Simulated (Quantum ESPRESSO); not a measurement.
Field gradients of Cs3InF6 from the PAW reconstruction of the field gradient on a scalar-relativistic PBE ground state (a modified build of Quantum ESPRESSO, JTH datasets), 22.5 Ha, k-mesh 4×4×4 through Γ:

```xyz
10
Lattice="0.0000 4.8588 4.8588 4.8588 0.0000 4.8588 4.8588 4.8588 0.0000" Properties=species:S:1:pos:R:3 pbc="T T T"
Cs     7.2882     7.2882     7.2882
Cs     2.4294     2.4294     2.4294
Cs     4.8588     4.8588     4.8588
In     0.0000     0.0000     0.0000
F      2.0805     4.8588     4.8588
F      7.6372     4.8588     4.8588
F      4.8588     2.0805     4.8588
F      4.8588     7.6372     4.8588
F      4.8588     4.8588     2.0805
F      4.8588     4.8588     7.6372
```
The cell comes from the Materials Project (a computed structure). It is Cs3InF6 in Fm-3m; whether this form has been observed was not checked. Stability against distortions was not tested. Forces on the atoms reach 0.22 eV/Å at this level.

Vzz is the sum of three terms, each taken along its main axis: the smooth valence density, the ions (nucleus and frozen core) with the augmentation charges of all other spheres, and the all-electron minus smooth density in the atom's own sphere. The split hangs on the datasets.  Cores are frozen. Against all-electron runs on small test molecules, this scheme's |Vzz| missed by −6 to +4 % (−29 % in KF) on F.

| site | smooth valence density | ions and other spheres | own sphere | Vzz (a.u.) |
|---|---|---|---|---|
| F (atoms 5, 6, 7, 8, 9, 10) | -0.229 | 0.353 | ___ | ___ |

Task: Complete the blanks.

Result: 
- F (atoms 5, 6, 7, 8, 9, 10), own sphere: 0.538
- F (atoms 5, 6, 7, 8, 9, 10), Vzz (a.u.): 0.662
